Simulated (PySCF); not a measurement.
Gas-phase reaction: 6 HBNH = 2 B + 2 B2H6 + 3 N2

Method: PySCF energies plus ideal-gas RRHO corrections (1 bar). † marks an energy on the PBE0/def2-TZVP geometry and frequencies. MP2 and CCSD(T) freeze the core. Open shells (unrestricted): B (multiplicity 2, electronic degeneracy 6); the rest are closed-shell singlets. Spin-orbit splitting is ignored; it lowers the true energy and changes the entropy of B. B3LYP is the form with VWN-RPA correlation. HBNH: computed as isolated molecules; such fragments, hydroxides, amides, oligomers or adducts are transient or little studied in the gas. MP2 isn't extrapolated to the basis-set limit; its ΔH°(298 K) is 955.1 kJ in def2-SVP and 947.9 kJ in def2-TZVPP. CCSD(T) isn't extrapolated to the basis-set limit; its ΔH°(298 K) is 869.9 kJ in def2-SVP and 854.4 kJ in def2-TZVPP. The harmonic model lacks anharmonicity and excited electronic states, which grow with temperature; levels with a mode under 35 cm⁻¹ are left out.

ΔH° and ΔS° at 298 K: B3LYP/def2-TZVP† 992 kJ, 87 J/K; BLYP/def2-TZVP† 1008 kJ, 87 J/K; CCSD(T)/def2-SVP† 870 kJ, 87 J/K; MP2/def2-TZVPP† 948 kJ, 87 J/K.

**Question.** With the heat capacities included, give log10 K (1 bar) at 500, 1000, 1200, 1400, 2500 K from B3LYP/def2-TZVP†, BLYP/def2-TZVP†, CCSD(T)/def2-SVP†, MP2/def2-TZVPP†.

**Answer.** 
```csv
T (K),B3LYP/def2-TZVP†,BLYP/def2-TZVP†,CCSD(T)/def2-SVP†,MP2/def2-TZVPP†
500,-99.3,-100.9,-86.6,-94.7
1000,-48.1,-49.0,-41.8,-45.8
1200,-39.7,-40.3,-34.3,-37.7
1400,-33.6,-34.2,-29.0,-31.9
2500,-17.5,-17.8,-15.0,-16.6
```
